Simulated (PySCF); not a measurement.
Gas-phase reaction: 3 SnH₂F₂ + 2 Cl ⇌ 2 SnF₃ + 4 H + SnH₂Cl₂

Energies from PySCF, thermal terms from the rigid-rotor harmonic-oscillator model, ideal gas at 1 bar. † marks an energy on the PBE0/def2-TZVP geometry and frequencies. MP2 freezes the core. Open shells (unrestricted): Cl (multiplicity 2), SnF₃ (multiplicity 2), H (multiplicity 2); the rest are closed-shell singlets. Spin-orbit splitting is ignored; it lowers the true energy and changes the entropy of Cl. Sn: scalar-relativistic def2 core potential, no spin-orbit coupling. SnH₂F₂, SnF₃, SnH₂Cl₂: computed as isolated molecules; such fragments, hydroxides, amides, oligomers or adducts are transient or little studied in the gas. MP2 isn't extrapolated to the basis-set limit.

BLYP/def2-TZVP† gives ΔH°(298 K) = 451 kJ.

Question: What do PBE0/def2-QZVP†, MP2/def2-SVP†, LDA/def2-TZVP† give?

Answer: PBE0/def2-QZVP†: 437 kJ; MP2/def2-SVP†: 438 kJ; LDA/def2-TZVP†: 448 kJ. For scale, ΔH°(298 K) is 451 kJ at this level, 471 kJ at ωB97M-V/def2-TZVP†, and runs from 389 to 519 kJ over the 17 levels computed.
